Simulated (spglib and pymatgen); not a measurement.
```
CELL_PARAMETERS angstrom
      2.63855     1.52336     4.27408
     -2.63855     1.52336     4.27408
      0.00000    -3.04673     4.27408
ATOMIC_POSITIONS crystal
  Y  0.12442 0.12442 0.12442
  Y  0.87558 0.87558 0.87558
  Co 0.50000 0.50000 0.50000
  Ru 0.50000 0.00000 0.50000
  Ru 0.50000 0.50000 0.00000
  Ru 0.00000 0.50000 0.50000
```

Problem. Give it as an XYZ file.

Solution. 
```xyz
6
Lattice="2.6385 1.5234 4.2741 -2.6385 1.5234 4.2741 0.0000 -3.0467 4.2741" Properties=species:S:1:pos:R:3 pbc="T T T"
Y      0.0000     0.0000     1.5954
Y      0.0000     0.0000    11.2269
Co     0.0000     0.0000     6.4111
Ru    -1.3193     0.7617     8.5482
Ru     0.0000     1.5234     4.2741
Ru     1.3193     0.7617     8.5482
```

Structure: Materials Project mp-1216066, relaxed with DFT. Analysis: spglib and pymatgen, 0.01 Å.
